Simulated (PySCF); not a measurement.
Gas-phase reaction: CH₂FCF₃ + 2 CH₃ → 2 F₂ + C₄H₈ (isobutene)

Energies from PySCF, thermal terms from the rigid-rotor harmonic-oscillator model, ideal gas at 1 bar. † marks an energy on the PBE0/def2-TZVP geometry and frequencies; other levels use their own. CCSD(T) freezes the core. Open shells (unrestricted): CH₃ (multiplicity 2); the rest are closed-shell singlets. CCSD(T) isn't extrapolated to the basis-set limit. The harmonic model lacks anharmonicity and excited electronic states, which grow with temperature; levels with a mode under 35 cm⁻¹ are left out. Internal rotation in CH₂FCF₃, C₄H₈ (isobutene) is treated as a harmonic vibration of one conformer, which makes the entropy rough.

```csv
level,"ΔE electronic, kJ","ΔH°(298 K), kJ","ΔS°(298 K), J/K","ΔG°(800 K), kJ"
CCSD(T)/def2-SVP†,599,615,-12,628
PBE/def2-SVP,568,583,-13,597
PBE0/def2-SVP†,635,651,-12,664
PBE0/def2-TZVP,614,630,-12,643
LDA/def2-TZVP†,561,577,-12,590
```
ΔH° is lowest at LDA/def2-TZVP† and highest at PBE0/def2-SVP†. No reference value is set beside these.
